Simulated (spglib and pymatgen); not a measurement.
Space group P-6m2 (No. 187); a = b = 5.352 Å, c = 8.906 Å, α = β = 90.00°, γ = 120.00°

| atom | site | symmetry | x | y | z |
|---|---|---|---|---|---|
| Zr | 1b | -6m2 | 0.0000 | 0.0000 | 0.5000 |
| Mn | 6n | .m. | 0.5031 | 0.0062 | 0.2577 |
| Ga | 1f | -6m2 | 0.6667 | 0.3333 | 0.5000 |
| Sn | 2g | 3m. | 0.0000 | 0.0000 | 0.1727 |
| Sn | 1c | -6m2 | 0.3333 | 0.6667 | 0.0000 |
| Sn | 1e | -6m2 | 0.6667 | 0.3333 | 0.0000 |
| Sn | 1d | -6m2 | 0.3333 | 0.6667 | 0.5000 |

The cell is strained by -3 % along [100]; perpendicular directions and fractional coordinates are kept.

Q: What space group results, and how do the sites split?

A: Orthorhombic, point group mm2 (order 4, from 12), Pearson symbol oS26. Geometry alone; nothing is said of energy. Sites in one of the equivalent settings:

Space group Amm2 (No. 38); a = 8.9059 Å, b = 5.1915 Å, c = 9.2700 Å, α = 90.00°, β = 90.00°, γ = 90.00°

| atom | site | symmetry | x | y | z |
|---|---|---|---|---|---|
| Zr | 2b | mm2 | 0.5000 | 0.5000 | 0.5000 |
| Mn | 8f | 1 | 0.2577 | 0.2546 | 0.2485 |
| Mn | 4c | .m. | 0.2577 | 0.0000 | 0.5031 |
| Ga | 2b | mm2 | 0.5000 | 0.5000 | 0.1667 |
| Sn | 4c | .m. | 0.1727 | 0.0000 | 0.0000 |
| Sn | 2a | mm2 | 0.0000 | 0.0000 | 0.3333 |
| Sn | 2a | mm2 | 0.0000 | 0.0000 | 0.6667 |
| Sn | 2b | mm2 | 0.5000 | 0.5000 | 0.8333 |

The structure is the DFT-relaxed one (GGA, GGA+U or r2SCAN) of Materials Project entry mp-1215316. Worked out with spglib and pymatgen to 0.01 Å.
